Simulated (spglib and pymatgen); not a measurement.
Simulated powder pattern, Fe Kα, λ = 1.93735 Å (kinematic, ideal powder, no thermal factors, no anomalous dispersion; the 14 strongest lines at most, above 1 %, up to 2θ = 90°):

```
2θ (°)  I/Imax (%)
------  ----------
42.05          100
48.95           49
71.74           32
86.80           41
```

Question: To which candidate does the pattern belong?
A. Pm3Ga, Pm-3m (No. 221), a = b = c = 4.8042 Å, α = β = γ = 90.00°
B. PmSe, Fm-3m (No. 225), a = b = c = 5.9211 Å, α = β = γ = 90.00°
C. PmIn3, Pm-3m (No. 221), a = b = c = 4.6760 Å, α = β = γ = 90.00°
D. PmP3, I4/mmm (No. 139), a = b = 3.9594 Å, c = 9.7303 Å, α = β = γ = 90.00°

Answer: C, PmIn3, Pm-3m (No. 221), a = b = c = 4.6760 Å, α = β = γ = 90.00°

Other candidates: PmSe, DFT-relaxed, Materials Project mp-1232234; PmP3, DFT-relaxed, Materials Project mp-1186622; Pm3Ga, DFT-relaxed, Materials Project mp-1186501.

Coordinates from mp-862920 of the Materials Project (computed, not measured). By spglib and pymatgen, symprec 0.01 Å.
